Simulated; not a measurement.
System: chloro(trifluoro)silane, sum formula SiClF₃ (charge 0, singlet). SMILES: [Si](Cl)(F)(F)F
Geometry: optimised at B3LYP-D3(BJ)/def2-TZVP.

Property: vertical ionisation energy (to the doublet state of charge +1; each state is the SCF solution reached for its spin; the molecule has degenerate orbitals, so one determinant may break the symmetry), in eV. Valence correlation only, unless marked. UHF or UKS for open shells. No spin-orbit coupling. No relativistic terms. CBS(X,Y): correlation extrapolated as X^-3; Hartree-Fock from the larger set.

| level | program | vertical ionisation energy (eV) |
|---|---|---|
| SVWN5/def2-TZVPD | unnamed code | 13.04 |
| SCS-MP2/aug-cc-pV(T+d)Z | unnamed code | 13.34 |

Question: Estimate the value at CCSD(T)/CBS(aug-cc-pV(T+d)Z,aug-cc-pV(Q+d)Z) as computed with an electronic-structure code.

Answer: 13.49 eV, so SCS-MP2/aug-cc-pV(T+d)Z differs from it by -0.15 eV.
